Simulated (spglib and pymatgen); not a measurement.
Simulated powder pattern, Cu Kα1, λ = 1.54056 Å (kinematic, ideal powder, no thermal factors, no anomalous dispersion; the 14 strongest lines at most, above 1 %, up to 2θ = 90°):

```
2θ (°)  I/Imax (%)
------  ----------
17.07           18
29.36           16
33.85           55
33.86          100
35.13           23
37.99           25
38.43           56
39.58           32
42.08           52
42.09           51
56.77           17
57.98           15
59.15           20
66.69           18
```

Q: Pick the candidate that matches the pattern.
A. HoInIr, P-62m (No. 189), a = b = 7.4245 Å, c = 3.9558 Å, α = β = 90.00°, γ = 120.00°
B. Ho3Ge3Ir2, Cmcm (No. 63), a = 4.2900 Å, b = 10.3781 Å, c = 14.2010 Å, α = β = γ = 90.00°
C. HoSi3Ir, I4mm (No. 107), a = b = 4.1587 Å, c = 9.7765 Å, α = β = γ = 90.00°
D. Ho(SiIr)2, I4/mmm (No. 139), a = b = 4.0597 Å, c = 9.8837 Å, α = β = γ = 90.00°

A: B, Ho3Ge3Ir2, Cmcm (No. 63), a = 4.2900 Å, b = 10.3781 Å, c = 14.2010 Å, α = β = γ = 90.00°

Other candidates: HoSi3Ir, DFT-relaxed, Materials Project mp-1069461; Ho(SiIr)2, DFT-relaxed, Materials Project mp-567513; HoInIr, DFT-relaxed, Materials Project mp-13525.

Structure: Materials Project mp-29118, relaxed with DFT. Worked out with spglib and pymatgen to 0.01 Å.
